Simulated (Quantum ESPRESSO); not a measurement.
Quantum ESPRESSO run on Co (P-1, 2 atoms in the cell): self-consistent single point.

Computed with PBE, PSlibrary ultrasoft (PBE) pseudopotentials (plane waves; Quantum ESPRESSO).

```yaml
crystal:
  lattice:
    - [2.47200, 0.00000, 0.00000]
    - [-1.23600, 2.14081, 0.00000]
    - [0.00000, 0.00000, 4.02114]
  atoms:
    - { symbol: Co, position: [0.34081, 0.66576, 0.24923], spin: 3.0 }
    - { symbol: Co, position: [0.65919, 0.33424, 0.75077], spin: 3.0 }
```
(The spins are starting values, not results.)

Reference input (self-consistent single point, DFT, PBE, plane waves, PSlibrary ultrasoft (PBE) pseudopotentials): ecutwfc = 50 Ry; ecutrho = 300 Ry; occupations = smearing; smearing = cold; degauss = 0.0099958 Ry; nspin = 2; potentials = {Co: Co.pbe-n-rrkjus_psl.1.0.0.UPF}; K_POINTS = automatic 10 10 5 0 0 0; conv_thr = 1e-10 Ry; mixing_beta = 0.4. This run's input differs from it in these lines:

```diff
@@ -16,3 +16,3 @@
    smearing = 'cold'
-   degauss = 0.0099958
+   degauss = 0.02205
    nspin = 2
```

Output (repeated stretches shortened):

```
     Self-consistent Calculation

     iteration #  1     ecut=    50.00 Ry     beta= 0.40

     Threshold (ethr) on eigenvalues was too large:
     Diagonalizing with lowered threshold

     total energy              =    -152.24984931 Ry
     estimated scf accuracy    <       0.02947756 Ry

     total magnetization       =     3.60 Bohr mag/cell
     absolute magnetization    =     3.60 Bohr mag/cell

     iteration #  2     ecut=    50.00 Ry     beta= 0.40

     total energy              =    -152.26754541 Ry
     estimated scf accuracy    <       0.00851095 Ry

     total magnetization       =     3.50 Bohr mag/cell
   [... lines left out ...]
     absolute magnetization    =     3.55 Bohr mag/cell

   [... 7 blocks of this kind left out ...]

     iteration # 11     ecut=    50.00 Ry     beta= 0.40

     total energy              =    -152.28104690 Ry
     estimated scf accuracy    <          1.2E-09 Ry

     total magnetization       =     3.34 Bohr mag/cell
     absolute magnetization    =     3.67 Bohr mag/cell

     iteration # 12     ecut=    50.00 Ry     beta= 0.40

     Magnetic moment per site  (integrated on atomic sphere of radius R)
     atom   1 (R=0.407)  charge=  7.5435  magn=  1.7468
     atom   2 (R=0.407)  charge=  7.5435  magn=  1.7468
     End of self-consistent calculation

     Number of k-points >= 100: set verbosity='high' to print the bands.

     the Fermi energy is    14.2822 ev

!    total energy              =    -152.28104690 Ry
     estimated scf accuracy    <          6.9E-11 Ry
     smearing contrib. (-TS)   =       0.00272158 Ry
     internal energy E=F+TS    =    -152.28376848 Ry

     total magnetization       =     3.34 Bohr mag/cell
     absolute magnetization    =     3.67 Bohr mag/cell

     convergence has been achieved in  12 iterations

     Forces acting on atoms (cartesian axes, Ry/au):

     atom    1 type  1   force =    -0.00367834    0.00042340    0.00155834
     atom    2 type  1   force =     0.00367834   -0.00042340   -0.00155834

     Total force =     0.005681     Total SCF correction =     0.000001

          total   stress  (Ry/bohr**3)                   (kbar)     P=       45.15
   0.00035646  -0.00005559  -0.00000291           52.44       -8.18       -0.43
  -0.00005559   0.00034840   0.00000037           -8.18       51.25        0.05
  -0.00000291   0.00000037   0.00021582           -0.43        0.05       31.75

   JOB DONE.
```

The run converged in 12 iterations. Against the reference run the free energy goes up by 3.7 meV/atom, the pressure goes from 4.83 to 4.51 GPa, the largest force moves little (0.102 to 0.103 eV/Å) and the size of the net moment moves little (1.68 to 1.67 μB/atom).

The starting cell comes from a database of computed structures (which also holds hypothetical and non-ambient phases and stackings), without a prior relaxation at this level. Its atoms were displaced at random from the sites of space group no. 194. The magnetic order is the one reached from the typed start; others were not searched systematically. With a pressure of about 5 GPa the cell is away from its equilibrium volume at this level.

Cost on one core of a shared machine: roughly 3 min.
